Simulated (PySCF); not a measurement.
AlF, SMILES [Al][F] (connectivity only; charge and spin as stated), neutral, multiplicity 1. The structure is a stationary point at PBE0-D3(BJ)/def2-TZVPD.

TDA-CAM-B3LYP/def2-TZVPD (PySCF) puts the lowest singlet excitations at 5.73, 5.73, 6.79, 7.24, 8.00, 8.00 eV.

### Question
What are the lowest excitation roots from PySCF with ADC(3)/aug-cc-pVDZ? (The exact figures need the calculation; the answer reports its results.)

### Answer
5.32, 5.32, 6.62, 7.13, 7.81, 7.81 eV. S1 differs by -0.41 eV (second minus first; roots are paired by order, and the bases may differ).
